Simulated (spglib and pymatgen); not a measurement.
```cif
data_BaBiO3
_chemical_formula_sum 'Ba1 Bi1 O3'
_space_group_name_H-M_alt 'Pm-3m'
_space_group_IT_number 221
_space_group_name_Hall '-P 4 2 3'
_cell_length_a 4.42811
_cell_length_b 4.42811
_cell_length_c 4.42811
_cell_angle_alpha 90.000
_cell_angle_beta 90.000
_cell_angle_gamma 90.000
loop_
_atom_site_label
_atom_site_type_symbol
_atom_site_symmetry_multiplicity
_atom_site_Wyckoff_symbol
_atom_site_fract_x
_atom_site_fract_y
_atom_site_fract_z
_atom_site_occupancy
Ba1 Ba 1 b 0.50000 0.50000 0.50000 1
Bi1 Bi 1 a 0.00000 0.00000 0.00000 1
O1 O 3 d 0.00000 0.00000 0.50000 1
```

Q: What layers does a cut along (111) meet, and what is the surface unit cell?

A: Surface mesh 6.262 Å × 6.262 Å, angle 120.0°, area 33.96 Å². The stacking repeats (up to a lateral shift) every 2.557 Å. Layers (atoms within 0.1 Å grouped), per mesh:

| layer | height (Å) | atoms | gap to next (Å) |
|---|---|---|---|
| 1 | 0.00 | Ba O3 | 1.28 |
| 2 | 1.28 | Bi | 1.28 |

The structure is the DFT-relaxed one (GGA, GGA+U or r2SCAN) of Materials Project entry mp-545783. Worked out with spglib and pymatgen to 0.01 Å.
